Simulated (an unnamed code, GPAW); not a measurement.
# Screening of a field by W2NO2 MXene monolayer, part 2 of 2

Aim: the dipole that a field along the normal induces in W2NO2 MXene monolayer.

GPAW 26.7.0 and the unnamed code; unnamed-code plane waves; layer without images along its normal, relaxation of atoms and in-plane cell (the session's first sound run).

So far. Step 2 (Relaxation): The relaxation lowered the energy of the cell by 0.702 eV.

## 3. Plane waves, PBE

The work function is the vacuum plateau of the electrostatic potential less the Fermi level; a dipole layer lets the two faces have plateaus of their own.

This step: GPAW, PAW setups; slab in vacuum (GPAW 26.7.0).

The cell differs from the one that the last finished run ended in (c 33.314 → 22.150 Å).

run.py reads:

```python
import json
import numpy as np
from ase import Atoms
from gpaw import GPAW, PW

slab = Atoms(
    ['O', 'W', 'N', 'W', 'O'],
    positions=[
        [-0.00000, 1.84039, 9.00000],
        [1.59383, 0.92020, 10.04020],
        [0.00000, 0.00000, 11.07484],
        [-0.00000, 1.84039, 12.10948],
        [1.59383, 0.92020, 13.14968]],
    cell=[[3.18765, 0.0, 0.0], [-1.59383, 2.76059, -0.0], [0.0, -0.0, 22.1497]],
    pbc=[True, True, False],
    magmoms=[0.0, 1.0, 0.0, 1.0, 0.0])

slab.calc = GPAW(mode=PW(500), xc='PBE', kpts={'size': (12, 12, 1), 'gamma': True},
                 occupations={'name': 'fermi-dirac', 'width': 0.05}, nbands='140%',
                 convergence={'density': 1e-05}, maxiter=200,
                 poissonsolver={'dipolelayer': 'xy'},
                 symmetry={'tolerance': 1e-3}, txt='slab.txt')
result = {}
energy = slab.get_potential_energy()
fermi = slab.calc.get_fermi_level()
v = slab.calc.get_electrostatic_potential().mean((0, 1)) - fermi
n = slab.calc.get_pseudo_density().mean((0, 1))
L = slab.cell[2, 2]
z = np.arange(len(v)) * L / len(v)
low, high = slab.positions[:, 2].min(), slab.positions[:, 2].max()
below, above = np.interp([low - 6.8, high + 6.8], z, v)
slopes = [np.interp(x, z, np.gradient(v, z)) for x in (low - 6.8, high + 6.8)]
eps = np.array([[slab.calc.get_eigenvalues(k, s) for k in range(len(slab.calc.get_ibz_k_points()))]
                for s in range(slab.calc.get_number_of_spins())]) - fermi
top, bottom = eps[eps < 0].max(), eps[eps > 0].min()
dipole = slab.get_dipole_moment()[2]
print(f'energy {energy:.4f} eV, Fermi level {fermi:.4f} eV, dipole {dipole:.5f} e A')
print(f'potential 6.8 A off the faces, from the Fermi level: lower {below:.4f} eV, upper {above:.4f} eV')
print(f'slope of the potential there: lower {slopes[0]:.5f}, upper {slopes[1]:.5f} eV/A')
print(f'nearest levels on the mesh: {top:.4f} and {bottom:.4f} eV')
print('magnetic moment', round(slab.get_magnetic_moment(), 3))
result.update(energy=energy, fermi=fermi, dipole=dipole, below=below, above=above, slopes=slopes, edges=[top, bottom],
              z=z.tolist(), v=v.tolist(), n=n.tolist(), positions=slab.positions.tolist(),
              forces=slab.get_forces(apply_constraint=False).tolist(), moments=slab.get_magnetic_moments().tolist())
json.dump(result, open('result.json', 'w'))
```

On the command line:

```sh
$ OMP_NUM_THREADS=1 OPENBLAS_NUM_THREADS=1 python run.py
```

The log of the run:

```text
energy -45.1194 eV, Fermi level -0.7157 eV, dipole -0.00029 e A
potential 6.8 A off the faces, from the Fermi level: lower 5.5675 eV, upper 5.5739 eV
slope of the potential there: lower -0.00057, upper 0.00057 eV/A
nearest levels on the mesh: -0.1099 and 0.0007 eV
magnetic moment 0.0
```

This step gave:

| Item | Value |
| --- | --- |
| dipole along the normal | -2.89e-4 e·Å |
| levels nearest the Fermi level on the mesh | -0.1099, 7.29e-4 eV from the Fermi level |
| upper work function | 5.574 eV |
| lower work function | 5.567 eV |
| sum of the site moments | 0 μB |

Electrostatic potential energy of an electron (without an applied field's), less the Fermi level, planar mean against z:

z (Å), electrostatic potential energy of an electron (without an applied field's), less the Fermi level, planar mean (eV) and a bar from the least value:
```
        0        5.6 ##############################
        1        5.6 ##############################
        2        5.6 ##############################
        3        5.6 ##############################
        4        5.6 ##############################
        5        5.6 ##############################
        6        5.6 ##############################
        7        5.5 ##############################
        8        4.9 #############################
        9      -11.6 #############
       10      -24.9 
       11      -16.4 ########
       12      -24.5 
       13      -12.1 #############
       14        4.4 #############################
       15        5.5 ##############################
       16        5.6 ##############################
       17        5.6 ##############################
       18        5.6 ##############################
       19        5.6 ##############################
       20        5.6 ##############################
       21        5.6 ##############################
       22        5.6 ##############################
```

The pseudo valence density, planar mean oscillates, so the rows of the table below give means over windows of 0.92 Å about each position, cut where the curve ends. Its maxima inside the range that stand out by 2 % of the span (Å: e/Å³): 9.04: 0.910, 9.97: 1.50, 11.07: 0.877, 12.18: 1.50, 13.11: 0.910. Its minima: 9.41: 0.805, 10.71: 0.838, 11.44: 0.838, 12.74: 0.805.

Table of pseudo valence density, planar mean by z; means over each step:

```csv
z (Å),"pseudo valence density, planar mean (e/Å³)"
5.98,6.2e-5
6.90,0.00146
7.82,0.0433
8.74,0.598
9.66,1.10
10.58,1.01
11.50,0.968
12.42,1.14
13.34,0.648
14.26,0.0576
15.18,0.00192
16.10,8.0e-5
```

The potential is flat to 5.7e-4 eV/Å where it is read, so the vacuum is wide enough. The geometry is the other program's minimum; here the largest force on a free atom is 0.042 eV/Å.

## 4. In a field

A uniform field along the normal polarises the slab; the atoms stay fixed, so this is the electronic response alone.

run.py: that of step 3 with these lines changed.

```diff
@@ -4,2 +4,3 @@
 from gpaw import GPAW, PW
+from gpaw.external import ConstantElectricField
 
@@ -21,2 +22,3 @@
                  poissonsolver={'dipolelayer': 'xy'},
+                 external=ConstantElectricField(-0.2, [0, 0, 1]),
                  symmetry={'tolerance': 1e-3}, txt='slab.txt')
```

The log of the run:

```text
energy -45.1245 eV, Fermi level -0.7166 eV, dipole -0.05005 e A
potential 6.8 A off the faces, from the Fermi level: lower 5.0574 eV, upper 6.0867 eV
slope of the potential there: lower -0.00070, upper 0.00045 eV/A
nearest levels on the mesh: -0.1099 and 0.0007 eV
magnetic moment 0.0
```

This step gave:

| Property | Result |
| --- | --- |
| dipole along the normal | -0.05005 e·Å |
| levels nearest the Fermi level on the mesh | -0.1099, 6.74e-4 eV from the Fermi level |
| potential below the slab, the applied field's own ramp left out | 5.057 eV from the Fermi level |
| potential above the slab, the applied field's own ramp left out | 6.087 eV from the Fermi level |

The electrostatic potential energy of an electron (without an applied field's), less the Fermi level, planar mean by z:

```csv
z (Å),"electrostatic potential energy of an electron (without an applied field's), less the Fermi level, planar mean (eV)"
0.0,5.57
0.5,5.06
1.0,5.06
1.5,5.06
2.0,5.06
2.5,5.06
3.0,5.06
3.5,5.06
4.0,5.06
4.5,5.06
5.0,5.05
5.5,5.05
6.0,5.05
6.5,5.05
7.0,5.03
7.5,4.94
8.0,4.39
8.5,0.803
9.0,-12.0
9.5,-14.1
10.0,-25.1
10.5,-16.8
11.0,-16.4
11.5,-14.1
12.0,-24.3
12.5,-17.2
13.0,-11.8
13.5,-1.48
14.0,4.87
14.5,5.88
15.0,6.04
15.5,6.07
16.0,6.08
16.5,6.08
17.0,6.08
17.5,6.08
18.0,6.09
18.5,6.09
19.0,6.09
19.5,6.09
20.0,6.09
20.5,6.09
21.0,6.09
21.5,6.09
22.0,5.80
```

Force by atom:

```csv
atom,x (eV/Å),y (eV/Å),z (eV/Å),size
O1,0.000,0.000,0.085,0.085
W2,0.000,0.000,-0.111,0.111
N3,0.000,0.000,0.018,0.018
W4,0.000,0.000,-0.025,0.025
O5,0.000,0.000,0.034,0.034
```

The dipole is now -0.0500 e Å, against -2.9e-4 in the run without a field.

## 5. In a field

run.py: that of step 4 with these lines changed.

```diff
@@ -22,3 +22,3 @@
                  poissonsolver={'dipolelayer': 'xy'},
-                 external=ConstantElectricField(-0.2, [0, 0, 1]),
+                 external=ConstantElectricField(-0.1, [0, 0, 1]),
                  symmetry={'tolerance': 1e-3}, txt='slab.txt')
```

The log of the run:

```text
energy -45.1207 eV, Fermi level -0.7159 eV, dipole -0.02502 e A
potential 6.8 A off the faces, from the Fermi level: lower 5.3137 eV, upper 5.8283 eV
slope of the potential there: lower -0.00064, upper 0.00052 eV/A
nearest levels on the mesh: -0.1099 and 0.0007 eV
magnetic moment 0.0
```

This step gave:

```
dipole along the normal                                         : -0.02502 e·Å
levels nearest the Fermi level on the mesh                      : -0.1099, 6.66e-4 eV from the Fermi level
potential below the slab, the applied field's own ramp left out : 5.314 eV from the Fermi level
potential above the slab, the applied field's own ramp left out : 5.828 eV from the Fermi level
```

Electrostatic potential energy of an electron (without an applied field's), less the Fermi level, planar mean against z:

```csv
z (Å),"electrostatic potential energy of an electron (without an applied field's), less the Fermi level, planar mean (eV)"
0.0,5.57
0.5,5.31
1.0,5.31
1.5,5.31
2.0,5.31
2.5,5.31
3.0,5.31
3.5,5.31
4.0,5.31
4.5,5.31
5.0,5.31
5.5,5.31
6.0,5.31
6.5,5.31
7.0,5.29
7.5,5.20
8.0,4.64
8.5,1.03
9.0,-11.8
9.5,-13.9
10.0,-25.0
10.5,-16.7
11.0,-16.4
11.5,-14.1
12.0,-24.4
12.5,-17.4
13.0,-11.9
13.5,-1.70
14.0,4.63
14.5,5.62
15.0,5.79
15.5,5.82
16.0,5.82
16.5,5.82
17.0,5.83
17.5,5.83
18.0,5.83
18.5,5.83
19.0,5.83
19.5,5.83
20.0,5.83
20.5,5.83
21.0,5.83
21.5,5.83
22.0,5.68
```

Force by atom:

```csv
atom,x (eV/Å),y (eV/Å),z (eV/Å),size
O1,-0.0001,0.0001,0.0553,0.0553
W2,0.0000,-0.0004,-0.0762,0.0762
N3,0.0001,0.0000,0.0091,0.0091
W4,-0.0001,0.0004,0.0082,0.0083
O5,0.0000,-0.0001,0.0042,0.0042
```

The dipole is now -0.0250 e Å, against -2.9e-4 in the run without a field.

## 6. In a field

run.py: that of step 5 with these lines changed.

```diff
@@ -22,3 +22,3 @@
                  poissonsolver={'dipolelayer': 'xy'},
-                 external=ConstantElectricField(-0.1, [0, 0, 1]),
+                 external=ConstantElectricField(-0.05, [0, 0, 1]),
                  symmetry={'tolerance': 1e-3}, txt='slab.txt')
```

The log of the run:

```text
energy -45.1198 eV, Fermi level -0.7157 eV, dipole -0.01251 e A
potential 6.8 A off the faces, from the Fermi level: lower 5.4421 eV, upper 5.6994 eV
slope of the potential there: lower -0.00061, upper 0.00055 eV/A
nearest levels on the mesh: -0.1099 and 0.0007 eV
magnetic moment 0.0
```

Table of electrostatic potential energy of an electron (without an applied field's), less the Fermi level, planar mean by z:

z (Å), electrostatic potential energy of an electron (without an applied field's), less the Fermi level, planar mean (eV) and a bar from the least value:
```
      0.0        5.6 ##############################
      0.5        5.4 ##############################
      1.0        5.4 ##############################
      1.5        5.4 ##############################
      2.0        5.4 ##############################
      2.5        5.4 ##############################
      3.0        5.4 ##############################
      3.5        5.4 ##############################
      4.0        5.4 ##############################
      4.5        5.4 ##############################
      5.0        5.4 ##############################
      5.5        5.4 ##############################
      6.0        5.4 ##############################
      6.5        5.4 ##############################
      7.0        5.4 ##############################
      7.5        5.3 ##############################
      8.0        4.8 #############################
      8.5        1.1 ##########################
      9.0      -11.7 #############
      9.5      -13.8 ###########
     10.0      -24.9 
     10.5      -16.7 ########
     11.0      -16.4 ########
     11.5      -14.1 ###########
     12.0      -24.4 
     12.5      -17.4 #######
     13.0      -12.0 #############
     13.5       -1.8 #######################
     14.0        4.5 #############################
     14.5        5.5 ##############################
     15.0        5.7 ##############################
     15.5        5.7 ##############################
     16.0        5.7 ##############################
     16.5        5.7 ##############################
     17.0        5.7 ##############################
     17.5        5.7 ##############################
     18.0        5.7 ##############################
     18.5        5.7 ##############################
     19.0        5.7 ##############################
     19.5        5.7 ##############################
     20.0        5.7 ##############################
     20.5        5.7 ##############################
     21.0        5.7 ##############################
     21.5        5.7 ##############################
     22.0        5.6 ##############################
```

## 7. Field on

run.py: that of step 6 with these lines changed.

```diff
@@ -22,3 +22,3 @@
                  poissonsolver={'dipolelayer': 'xy'},
-                 external=ConstantElectricField(-0.05, [0, 0, 1]),
+                 external=ConstantElectricField(0.05, [0, 0, 1]),
                  symmetry={'tolerance': 1e-3}, txt='slab.txt')
```

The log of the run:

```text
energy -45.1198 eV, Fermi level -0.7157 eV, dipole 0.01251 e A
potential 6.8 A off the faces, from the Fermi level: lower 5.6994 eV, upper 5.4421 eV
slope of the potential there: lower -0.00055, upper 0.00061 eV/A
nearest levels on the mesh: -0.1099 and 0.0007 eV
magnetic moment 0.0
```

Table of electrostatic potential energy of an electron (without an applied field's), less the Fermi level, planar mean by z:

```csv
z (Å),"electrostatic potential energy of an electron (without an applied field's), less the Fermi level, planar mean (eV)"
0,5.57
1,5.70
2,5.70
3,5.70
4,5.70
5,5.70
6,5.69
7,5.67
8,5.01
9,-11.5
10,-24.8
11,-16.4
12,-24.5
13,-12.2
14,4.26
15,5.40
16,5.44
17,5.44
18,5.44
19,5.44
20,5.44
21,5.44
22,5.52
```

## 8. In a field

run.py: that of step 7 with these lines changed.

```diff
@@ -22,3 +22,3 @@
                  poissonsolver={'dipolelayer': 'xy'},
-                 external=ConstantElectricField(0.05, [0, 0, 1]),
+                 external=ConstantElectricField(0.1, [0, 0, 1]),
                  symmetry={'tolerance': 1e-3}, txt='slab.txt')
```

The log of the run:

```text
energy -45.1207 eV, Fermi level -0.7159 eV, dipole 0.02502 e A
potential 6.8 A off the faces, from the Fermi level: lower 5.8283 eV, upper 5.3137 eV
slope of the potential there: lower -0.00052, upper 0.00064 eV/A
nearest levels on the mesh: -0.1099 and 0.0007 eV
magnetic moment 0.0
```

The dipole is now 0.0250 e Å, against -2.9e-4 in the run without a field.

## 9. Field on

run.py: that of step 8 with these lines changed.

```diff
@@ -22,3 +22,3 @@
                  poissonsolver={'dipolelayer': 'xy'},
-                 external=ConstantElectricField(0.1, [0, 0, 1]),
+                 external=ConstantElectricField(0.2, [0, 0, 1]),
                  symmetry={'tolerance': 1e-3}, txt='slab.txt')
```

The log of the run:

```text
energy -45.1245 eV, Fermi level -0.7166 eV, dipole 0.05005 e A
potential 6.8 A off the faces, from the Fermi level: lower 6.0867 eV, upper 5.0574 eV
slope of the potential there: lower -0.00046, upper 0.00070 eV/A
nearest levels on the mesh: -0.1099 and 0.0007 eV
magnetic moment 0.0
```

Table of electrostatic potential energy of an electron (without an applied field's), less the Fermi level, planar mean by z:

```csv
z (Å),"electrostatic potential energy of an electron (without an applied field's), less the Fermi level, planar mean (eV)"
0,5.57
1,6.09
2,6.09
3,6.09
4,6.09
5,6.08
6,6.08
7,6.06
8,5.38
9,-11.2
10,-24.7
11,-16.4
12,-24.7
13,-12.5
14,3.90
15,5.02
16,5.05
17,5.05
18,5.06
19,5.06
20,5.06
21,5.06
22,5.35
```

The dipole is now 0.0500 e Å, against -2.9e-4 in the run without a field.

## 10. Field on

run.py: that of step 9 with these lines changed.

```diff
@@ -22,3 +22,3 @@
                  poissonsolver={'dipolelayer': 'xy'},
-                 external=ConstantElectricField(0.2, [0, 0, 1]),
+                 external=ConstantElectricField(0.3, [0, 0, 1]),
                  symmetry={'tolerance': 1e-3}, txt='slab.txt')
```

The log of the run:

```text
energy -45.1307 eV, Fermi level -0.7178 eV, dipole 0.07508 e A
potential 6.8 A off the faces, from the Fermi level: lower 6.3458 eV, upper 4.8016 eV
slope of the potential there: lower -0.00039, upper 0.00076 eV/A
nearest levels on the mesh: -0.1099 and 0.0007 eV
magnetic moment 0.0
```

The dipole is now 0.0751 e Å, against -2.9e-4 in the run without a field.

## 11. The series

The members are put on one axis.

This step: induced dipole against applied field (GPAW 26.7.0).

Dipole along the normal against field:

```csv
field (V/Å),dipole along the normal (e·Å)
-0.200,-0.0500
-0.100,-0.0250
-0.050,-0.0125
0.000,-2.9e-4
0.050,0.0125
0.100,0.0250
0.200,0.0500
0.300,0.0751
```

## 12. Summary of results

```
work function, upper and lower face            : 5.574 and 5.567 eV
dipole along the normal                        : -2.9e-4 e Å
induced dipole per field                       : 0.250 e Å per V/Å
out-of-plane polarisability per area, α/(ε0 A) : 5.15 Å
```

What this shows: The field induces 0.250 e Å per V/Å, a polarisable thickness α/(ε0 A) of 5.15 Å beside 4.15 Å between the outermost nuclei. A perfect conductor would give the distance between its two image planes; a dielectric of thickness t gives t(1 - 1/ε). The induced dipole is linear in the field over this range. The starting lattice was a guess from atomic radii; the relaxation moved it by 4 %. The small printed dipole stands for a step of 5.9 meV from the lower to the upper face, and the probes find 6.4 meV; values this small are near the numerical noise of both. One magnetic start was tried; another order may lie lower. The layer's cell and atoms come from the relaxation; spin-orbit coupling and temperature are left out.

[Logs are printed without paths, hosts, clocks, repeated set-up lines and the standing remarks that a program may print on its own settings, such as how far it seeks lower states.]

[Hosts, paths, dates, database ids (printed as entryN), source tags and the programs' standing remarks are cut or masked in the printed files.]
